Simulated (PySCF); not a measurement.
Gas-phase reaction: 2 C2H5F + 3 CF2 → 4 CHF2 + C3H6 (propylene)

Computed with PySCF and rigid-rotor harmonic-oscillator thermochemistry at 1 bar. † marks an energy on the PBE0/def2-TZVP geometry and frequencies; other levels use their own. MP2 and CCSD(T) freeze the core. 6-31G* has spherical d functions here. Open shells (unrestricted): CHF2 (multiplicity 2); the rest are closed-shell singlets. CHF2: computed as isolated molecules; such fragments, hydroxides, amides, oligomers or adducts are transient or little studied in the gas. MP2 isn't extrapolated to the basis-set limit. CCSD(T) isn't extrapolated to the basis-set limit.

```
level                ΔH°(298 K), kJ
-------------------  --------------
BLYP/def2-TZVP†                 132
CCSD(T)/def2-SVP†               156
CCSD(T)/def2-TZVPP†             176
HF/6-31G*                         ?
HF/def2-TZVP†                     7
M06-2X/def2-TZVP†               146
MP2/def2-TZVPP†                   ?
PBE0/def2-SVP†                    ?
PBE0/def2-TZVP                   91
ωB97M-V/def2-TZVP†                ?
ωB97X-V/def2-TZVP†              163
```

Q: Fill in the missing entries.

A: 
- HF/6-31G*, ΔH°(298 K), kJ: 30
- MP2/def2-TZVPP†, ΔH°(298 K), kJ: 148
- PBE0/def2-SVP†, ΔH°(298 K), kJ: 75
- ωB97M-V/def2-TZVP†, ΔH°(298 K), kJ: 197
